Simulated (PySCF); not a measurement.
Heteroatom series: benzo-fused heterole. Gas-phase values, no solvent. Strings in code marks are SMILES.

The HOMO from two functionals at the same geometries (PBE0-D3(BJ)/def2-SVP), both in PySCF: PBE-D3(BJ)/def2-TZVP and ωB97X-D3(BJ)/def2-TZVP. 

```csv
species,ωB97X-D3(BJ)/def2-TZVP (eV)
E = [BH] (`B1C=Cc2ccccc21`),-8.63
E = [AlH] (`[CH]1=Cc2cccc[c]2[AlH]1`),-8.56
E = S(=O)(=O) (`c1cccc2C=CS(=O)(=O)c12`),-9.54
E = C(=C) (`c12ccccc2C(C=C1)=C`),-8.42
E = C(C)(C) (`CC1(C)C=Cc2ccccc21`),-8.37
E = B(C) (`c1ccc2C=CB(c2c1)C`),-8.50
```

Q: What does PBE-D3(BJ)/def2-TZVP give for each?

A: 
- E = [BH] (`B1C=Cc2ccccc21`): -5.63
- E = [AlH] (`[CH]1=Cc2cccc[c]2[AlH]1`): -5.60
- E = S(=O)(=O) (`c1cccc2C=CS(=O)(=O)c12`): -6.34
- E = C(=C) (`c12ccccc2C(C=C1)=C`): -5.42
- E = C(C)(C) (`CC1(C)C=Cc2ccccc21`): -5.35
- E = B(C) (`c1ccc2C=CB(c2c1)C`): -5.48
Over these rows, drawn at random from the members with no instability flagged (it was tested for open shells, ions and some series alone), PBE minus ωB97X-D3(BJ): mean +3.03 eV, from +2.97 eV to +3.20 eV.
